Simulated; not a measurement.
Dissociation curve of AlH, singlet.

Computed with: FCI = full CI/aug-cc-pVDZ, frozen core; CASSCF(4,5)/aug-cc-pVDZ; NEVPT2 = SC NEVPT2 on CASSCF(4,5)/aug-cc-pVDZ, frozen core; UKS-PBE0 = unnamed code with unrestricted PBE0/aug-cc-pVDZ; NEVPT4(SD) = FIC NEVPT4(SD) on CASSCF(4,5)/aug-cc-pVDZ, frozen core run with an electronic-structure code.

Energies are in kJ/mol, each relative to the lowest point of its own curve near equilibrium.

```tsv
R / Å	FCI	CASSCF(4,5)	NEVPT2	UKS-PBE0	NEVPT4(SD)
1.23	170.4	174.7	172.2	173.3	169.7
1.34	80.1	83.8	81.7	82.9	79.7
1.39	53.4	56.7	54.8	55.8	53.1
1.50	16.7	18.9	17.7	18.2	16.6
1.58	4.2	5.4	4.7	4.9	4.1
1.59	3.3	4.4	3.7	3.9	3.2
1.66	0.0	[?]	0.1	0.1	0.0
1.69	0.1	0.0	0.0	0.0	0.1
1.78	4.6	[?]	4.0	4.0	4.7
1.82	8.2	6.6	7.4	7.5	8.3
1.90	17.7	15.1	16.4	16.8	17.7
2.03	37.2	33.3	35.3	36.5	37.3
2.22	70.3	64.7	67.7	70.8	70.4
2.52	123.7	115.8	120.0	128.2	123.6
2.74	159.4	150.2	155.1	168.4	159.2
2.98	193.1	182.8	188.0	206.3	192.7
3.37	234.9	223.5	228.8	243.9	233.9
3.69	257.6	245.7	250.6	261.3	256.0
4.04	272.6	260.7	264.9	272.2	270.4
4.50	282.4	270.3	274.0	278.8	279.4
5.05	286.7	—	—	281.0	—
5.90	288.3	—	—	281.6	—
6.61	288.6	—	—	281.7	—
```

Task: Some entries are withheld; supply them.

Result: 
- 1.66, CASSCF(4,5): 0.3
- 1.78, CASSCF(4,5): 3.4

Dashes: no converged value, or the column stops at the first point that the program doubted or that broke a chosen test of continuity, which isn't proof of a fault.

The unrestricted determinant behind UKS-PBE0 is spin-contaminated at 2.98 to 6.61 Å (<S²> up to 1.0, against 0.00 for a pure singlet).
